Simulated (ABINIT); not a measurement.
A self-consistent single point of MgF₂ (P4_2/mnm, 6 atoms in the cell) with ABINIT.

Computed with PBE, norm-conserving pseudopotentials (PseudoDojo nc-sr-05 PBE standard) (plane waves; ABINIT 10.0.3).

```yaml
crystal:
  lattice:
    - [4.61520, 0.00000, 0.00000]
    - [0.00000, 4.61520, 0.00000]
    - [0.00000, 0.00000, 3.04778]
  atoms:
    - { symbol: Mg, position: [0.50000, 0.50000, 0.50000] }
    - { symbol: Mg, position: [0.00000, 0.00000, 0.00000] }
    - { symbol: F, position: [0.69708, 0.69708, 0.00000] }
    - { symbol: F, position: [0.30292, 0.30292, 0.00000] }
    - { symbol: F, position: [0.80292, 0.19708, 0.50000] }
    - { symbol: F, position: [0.19708, 0.80292, 0.50000] }
```

Reference input (self-consistent single point, DFT, PBE, plane waves, norm-conserving pseudopotentials (PseudoDojo nc-sr-05 PBE standard)): pseudos = [Mg.upf, F.upf]; ecut = 42 Ha; ixc = 11; occopt = 1; ngkpt = 3 3 5; nshiftk = 1; shiftk = 0 0 0; potentials = PseudoDojo nc-sr-05 PBE standard; nband = 28; kptopt = 1; nstep = 60; tolvrs = 1e-12. This run's input differs from it in these lines:

```diff
@@ -24,5 +24,5 @@
 kptopt 1
-ngkpt 3 3 5
+ngkpt 4 4 5
 nshiftk 1
-shiftk 0 0 0
+shiftk 0.5 0.5 0.5
 nstep 60
```

The program printed (abridged):

```
--- !BeginCycle
solver: {iscf: 7, nstep: 60, nline: 4, wfoptalg: 0, }
tolerances: {tolvrs: 1.00E-12, }
...

     iter   Etot(hartree)      deltaE(h)  residm     vres2
 ETOT  1  -217.58420958214    -2.176E+02 1.462E-01 4.736E+02
 ETOT  2  -217.68153679378    -9.733E-02 1.066E-02 4.359E+02
 ETOT  3  -217.84617828742    -1.646E-01 4.052E-03 6.665E+00
 ETOT  4  -217.84830679795    -2.129E-03 7.072E-04 5.191E-02
 ETOT  5  -217.84831673454    -9.937E-06 3.120E-04 5.645E-03
   [... 2 lines left out ...]
 ETOT  8  -217.84831808810    -2.342E-09 2.045E-05 5.628E-08
 ETOT  9  -217.84831808809     5.429E-12 7.344E-06 5.808E-10
 ETOT 10  -217.84831808809    -3.439E-12 2.345E-05 1.587E-11
 ETOT 11  -217.84831808811    -1.063E-11 8.328E-06 7.526E-13
 At SCF step   11       vres2   =  7.53E-13 < tolvrs=  1.00E-12 =>converged.

 Cartesian components of stress tensor (hartree/bohr^3)
  sigma(1 1)= -1.64451097E-04  sigma(3 2)=  0.00000000E+00
  sigma(2 2)= -1.64451097E-04  sigma(3 1)=  0.00000000E+00
  sigma(3 3)= -1.75293732E-04  sigma(2 1)=  0.00000000E+00

 ----iterations are completed or convergence reached----

 reduced coordinates (array xred) for    6 atoms
       0.500000000000      0.500000000000      0.500000000000
       0.000000000000      0.000000000000      0.000000000000
       0.697080000000      0.697080000000      0.000000000000
       0.302920000000      0.302920000000      0.000000000000
       0.802920000000      0.197080000000      0.500000000000
       0.197080000000      0.802920000000      0.500000000000
 cartesian forces (eV/Angstrom) at end:
   [... lines left out ...]
 Fermi (or HOMO) energy (hartree) =   0.00001   Average Vxc (hartree)=  -0.36574
 Fermi (or HOMO) energy (eV) =   0.00015   Average Vxc (eV)=  -9.95220
   [... lines left out ...]
total_energy        : -2.17848318088105E+02
total_energy_eV     : -5.92795420675081E+03
band_energy         : -3.41999392721703E+01
...

-Cartesian components of stress tensor (GPa)         [Pressure=  4.9447E+00 GPa]
- sigma(1 1)= -4.83831750E+00  sigma(3 2)=  0.00000000E+00
- sigma(2 2)= -4.83831750E+00  sigma(3 1)=  0.00000000E+00
- sigma(3 3)= -5.15731880E+00  sigma(2 1)=  0.00000000E+00

 Calculation completed.
```

The run converged in 11 iterations. Against the reference run the free energy stays essentially unchanged (within 1 meV/atom), the pressure stays at 4.94 GPa, the largest force stays at 0.020 eV/Å and the gap on the mesh goes from 7.190 to 7.964 eV.

The starting cell comes from a database of computed structures (which also holds hypothetical and non-ambient phases and stackings), without a prior relaxation at this level. Another mesh or the band path of this cell gives a smaller gap, so this value is not converged in the mesh.

Cost on one core of a shared machine: roughly 40 s.
